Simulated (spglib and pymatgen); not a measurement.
**Zr6NiTe2: a form to analyse**

An unreduced description of a crystal follows.

```yaml
crystal:
  lattice:
    - [-7.71440, 0.00000, -3.71249]
    - [7.71440, 0.00000, 0.00000]
    - [11.57160, -6.68087, 0.00000]
  atoms:
    - { symbol: Ni, position: [0.21453, 0.92592, 0.42057] }
    - { symbol: Te, position: [0.71453, 0.42592, 0.08724] }
    - { symbol: Te, position: [0.71453, 0.42592, 0.75390] }
    - { symbol: Zr, position: [0.71453, 0.66391, 0.18258] }
    - { symbol: Zr, position: [0.71453, 0.94994, 0.65856] }
    - { symbol: Zr, position: [0.71453, 0.66391, 0.42057] }
    - { symbol: Zr, position: [0.21453, 0.51828, 0.82821] }
    - { symbol: Zr, position: [0.21453, 0.74120, 0.01293] }
    - { symbol: Zr, position: [0.21453, 0.51828, 0.42057] }
```

Determine the space group and list the independent atoms.

Hexagonal, point group -6m2, Pearson symbol hP9; the primitive cell holds 9 atoms. Sites, in one of the equivalent choices of origin:

Space group P-62m (No. 189); a = b = 7.714 Å, c = 3.712 Å, α = β = 90.00°, γ = 120.00°

```json
[
 {"atom": "Zr", "site": "3f", "symmetry": "m2m", "x": "0.0000", "y": "0.2380", "z": "0.0000"},
 {"atom": "Zr", "site": "3g", "symmetry": "m2m", "x": "0.4076", "y": "0.4076", "z": "0.5000"},
 {"atom": "Ni", "site": "1b", "symmetry": "-62m", "x": "0.0000", "y": "0.0000", "z": "0.5000"},
 {"atom": "Te", "site": "2c", "symmetry": "-6..", "x": "0.3333", "y": "0.6667", "z": "0.0000"}
]
```

Structure: Materials Project mp-1205792, relaxed with DFT. Analysis: spglib and pymatgen, 0.01 Å.
